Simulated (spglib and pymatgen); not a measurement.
# Tb5Tl3 in P6₃/mcm

Space group P6₃/mcm (No. 193); a = 9.0021 Å, b = 9.0021 Å, c = 6.6928 Å, α = 90.00°, β = 90.00°, γ = 120.00°

```json
[
 {"atom": "Tb", "site": "4d", "symmetry": "3.2", "x": "0.3333", "y": "0.6667", "z": "0.0000"},
 {"atom": "Tb", "site": "6g", "symmetry": "m2m", "x": "0.2367", "y": "0.2367", "z": "0.7500"},
 {"atom": "Tl", "site": "6g", "symmetry": "m2m", "x": "0.4025", "y": "0.4025", "z": "0.2500"}
]
```

In the conventional cell, repeated periodically, the Tl atom at (0.4025, 0.4025, 0.2500) of the first cell is removed; no atom relaxes.

Question: What space group results, and how do the sites split?

Answer: Orthorhombic, point group mm2 (order 4, from 24), Pearson symbol oS30. (No energy is implied.) Sites in one of the equivalent settings:

Space group Amm2 (No. 38); a = 6.6928 Å, b = 15.5920 Å, c = 9.0021 Å, α = 90.00°, β = 90.00°, γ = 90.00°

```tsv
atom	site	symmetry	x	y	z
Tb	8f	1	0.2500	0.3333	0.0000
Tb	4d	m..	0.0000	0.1183	0.1183
Tb	4e	m..	0.5000	0.3817	0.3817
Tb	2b	mm2	0.5000	0.5000	0.7367
Tb	2a	mm2	0.0000	0.0000	0.7633
Tl	4d	m..	0.0000	0.2987	0.2987
Tl	4e	m..	0.5000	0.2013	0.2013
Tl	2b	mm2	0.5000	0.5000	0.0975
```

The structure is the DFT-relaxed one (GGA, GGA+U or r2SCAN) of Materials Project entry mp-30879. Analysis: spglib and pymatgen, 0.01 Å.
